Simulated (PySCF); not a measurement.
Gas-phase reaction: Ga2H6 + N2 ⇌ 2 GaNH2 + 2 H

Method: PySCF energies plus ideal-gas RRHO corrections (1 bar). † marks an energy on the PBE0/def2-TZVP geometry and frequencies; other levels use their own. CCSD(T) freezes the core. 6-31G* has spherical d functions here. Open shells (unrestricted): H (multiplicity 2); the rest are closed-shell singlets. Ga: all electrons, no relativistic terms. Ga2H6, GaNH2: computed as isolated molecules; such fragments, hydroxides, amides, oligomers or adducts are transient or little studied in the gas. CCSD(T) isn't extrapolated to the basis-set limit.

```tsv
level	ΔH°(298 K), kJ
CCSD(T)/def2-SVP†	493
HF/6-31G*	___
PBE/def2-SVP	___
PBE/def2-TZVP†	414
PBE0/def2-QZVP†	418
ωB97X-V/def2-TZVP†	___
```

Task: Complete the blanks.

Result: 
- HF/6-31G*, ΔH°(298 K), kJ: 405
- PBE/def2-SVP, ΔH°(298 K), kJ: 423
- ωB97X-V/def2-TZVP†, ΔH°(298 K), kJ: 477
